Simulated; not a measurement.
**Converging the k-point mesh: Na₂S (I4mm, 3 atoms in the cell)**

```
Na2S
1.0
    0.00000     3.26019     3.26019
    3.26019     0.00000     3.26019
    3.26019     3.26019     0.00000
Na S
2 1
Direct
  0.25000   0.25000   0.25000
  0.75000   0.75000   0.75000
  0.00767   0.00767   0.99233
```

Method of the run: PBE (plane waves, PAW).

Base settings: basis.ecutwfc = 420 eV; kpoints.mp_grid.grid = 7 7 7; hamiltonian.xc = pbe; hamiltonian.pseudopotentials = {kind: paw} (the program's default PAW files); scf.occupations.method = fermi_dirac; scf.occupations.width = 0.02 eV.

The second cell is the first with its lattice scaled by 0.98.

Only quantities that move along the ladder and can be compared are tabulated.

The count of work is k-points × plane waves × bands × iterations; it is no time. 

The starting cell has typed, rounded lattice constants, without a prior relaxation at this level. Its lattice was rescaled by up to half a per cent. One atom was moved a little off its site on purpose. The program's pressure includes its estimate of the finite-basis (Pulay) stress.

```tsv
kpoints.mp_grid.grid	free energy less the last step's (meV/atom)	energy of the compressed cell less the first (meV/atom)	pressure (GPa)	gap on the mesh (eV)	count of work / last
2 2 2	105.58	21.09	1.43	2.431	0.0055
3 3 3	9.73	14.92	0.74	2.504	0.0095
4 4 4	1.24	14.34	0.68	2.516	0.021
5 5 5	0.19	14.27	0.67	2.517	0.029
6 6 6	0.03	14.26	0.67	2.518	0.048
7 7 7	0.01	14.26	0.67	2.518	0.064
8 8 8	0.00	14.26	0.67	2.518	0.094
9 9 9	0.00	14.26	0.67	2.518	0.14
10 10 10	0.00	14.26	0.67	2.518	0.16
11 11 11	0.00	14.26	0.67	2.518	0.20
13 13 13	0.00	14.26	0.67	2.518	0.31
14 14 14	0.00	14.26	0.67	2.518	0.44
15 15 15	0.00	14.26	0.67	2.518	0.46
17 17 17	0.00	14.26	0.67	2.518	0.74
19 19 19	0.00	14.26	0.67	2.518	1.0
```

Coarsest kpoints.mp_grid.grid that holds the energy of the compressed cell less the first within 2 meV/atom of the last step, with all finer ones: 3 3 3, at 0.0095 of the last step's count of work; the step before is off by 6.8 meV/atom.

Coarsest kpoints.mp_grid.grid that holds the pressure within 0.1 GPa of the last step, with all finer ones: 3 3 3, at 0.0095 of the last step's count of work; the step before is off by 0.76 GPa.

The energy difference between the two cells stays within 1 meV/atom of the last step's from 3 3 3 on, the total only from 5 5 5 on: much of the error is common to both cells and cancels.

Keys are those of the program.
